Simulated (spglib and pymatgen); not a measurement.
Space group R-3m, hexagonal axes (No. 166); a = 4.4942 Å, b = 4.4942 Å, c = 22.0050 Å, α = 90.00°, β = 90.00°, γ = 120.00°

```tsv
atom	site	symmetry	x	y	z
Te	3b	-3m	0.0000	0.0000	0.5000
Pb	6c	3m	0.0000	0.0000	0.2553
Se	3a	-3m	0.0000	0.0000	0.0000
```

In the conventional cell, repeated periodically, the Pb atom at (0.0000, 0.0000, 0.2553) of the first cell is removed; no atom relaxes.

Q: Give the symmetry of the changed crystal and its independent sites.

A: Trigonal, point group 3m (order 6, from 12), Pearson symbol hP11. (No energy is implied.) Sites in one of the equivalent settings:

Space group P3m1 (No. 156); a = b = 4.494 Å, c = 22.005 Å, α = β = 90.00°, γ = 120.00°

```csv
atom,site,symmetry,x,y,z
Te,1c,3m.,0.6667,0.3333,0.8333
Pb,1a,3m.,0.0000,0.0000,0.7447
Pb,1b,3m.,0.3333,0.6667,0.9220
Se,1a,3m.,0.0000,0.0000,0.0000
Te,1b,3m.,0.3333,0.6667,0.1667
Pb,1c,3m.,0.6667,0.3333,0.0780
Se,1c,3m.,0.6667,0.3333,0.3333
Te,1a,3m.,0.0000,0.0000,0.5000
Pb,1b,3m.,0.3333,0.6667,0.4114
Pb,1c,3m.,0.6667,0.3333,0.5886
Se,1b,3m.,0.3333,0.6667,0.6667
```

Coordinates from mp-1217291 of the Materials Project (computed, not measured). Worked out with spglib and pymatgen to 0.01 Å.
